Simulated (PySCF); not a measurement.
Gas-phase reaction: 4 C₂HF₅ ⇌ 6 CF₃ + CH₃CHF₂

Energies from PySCF, thermal terms from the rigid-rotor harmonic-oscillator model, ideal gas at 1 bar. † marks an energy on the PBE0/def2-TZVP geometry and frequencies; other levels use their own. 6-31G* has spherical d functions here. Open shells (unrestricted): CF₃ (multiplicity 2); the rest are closed-shell singlets. B3LYP is the form with VWN-RPA correlation.

```json
[
 {"level": "B3LYP/6-31G*", "ΔH°(298 K), kJ": "1078"},
 {"level": "HF/def2-TZVP†", "ΔH°(298 K), kJ": "784"},
 {"level": "M06-2X/def2-TZVP†", "ΔH°(298 K), kJ": "?"},
 {"level": "PBE/def2-TZVP†", "ΔH°(298 K), kJ": "?"},
 {"level": "PBE0/def2-SVP†", "ΔH°(298 K), kJ": "1094"},
 {"level": "PBE0/def2-TZVP", "ΔH°(298 K), kJ": "?"},
 {"level": "r2SCAN/def2-TZVP†", "ΔH°(298 K), kJ": "1017"},
 {"level": "ωB97M-V/def2-TZVP†", "ΔH°(298 K), kJ": "?"}
]
```

Question: What belongs in the gaps?

Answer: 
- M06-2X/def2-TZVP†, ΔH°(298 K), kJ: 1129
- PBE/def2-TZVP†, ΔH°(298 K), kJ: 1026
- PBE0/def2-TZVP, ΔH°(298 K), kJ: 1048
- ωB97M-V/def2-TZVP†, ΔH°(298 K), kJ: 1160
